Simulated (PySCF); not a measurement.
Gas-phase reaction: 3 SnH2 + 2 C3H6 (propylene) + 6 CH3 → 3 Sn(CH3)4

Energies from PySCF, thermal terms from the rigid-rotor harmonic-oscillator model, ideal gas at 1 bar. † marks an energy on the PBE0/def2-TZVP geometry and frequencies; other levels use their own. MP2 freezes the core. Open shells (unrestricted): CH3 (multiplicity 2); the rest are closed-shell singlets. B3LYP is the form with VWN-RPA correlation. Sn: scalar-relativistic def2 core potential, no spin-orbit coupling. SnH2: computed as isolated molecules; such fragments, hydroxides, amides, oligomers or adducts are transient or little studied in the gas. MP2 isn't extrapolated to the basis-set limit.

```json
[
 {"level": "B3LYP/def2-TZVP†", "ΔH°(298 K), kJ": "-1452"},
 {"level": "M06-2X/def2-TZVP†", "ΔH°(298 K), kJ": "-1721"},
 {"level": "MP2/def2-SVP†", "ΔH°(298 K), kJ": "(withheld)"},
 {"level": "PBE/def2-SVP", "ΔH°(298 K), kJ": "-1597"},
 {"level": "r2SCAN/def2-TZVP†", "ΔH°(298 K), kJ": "(withheld)"},
 {"level": "ωB97M-V/def2-TZVP†", "ΔH°(298 K), kJ": "-1686"},
 {"level": "ωB97X-V/def2-TZVP†", "ΔH°(298 K), kJ": "(withheld)"}
]
```

Problem. Complete the blanks.

Solution. 
- MP2/def2-SVP†, ΔH°(298 K), kJ: -1664
- r2SCAN/def2-TZVP†, ΔH°(298 K), kJ: -1582
- ωB97X-V/def2-TZVP†, ΔH°(298 K), kJ: -1719
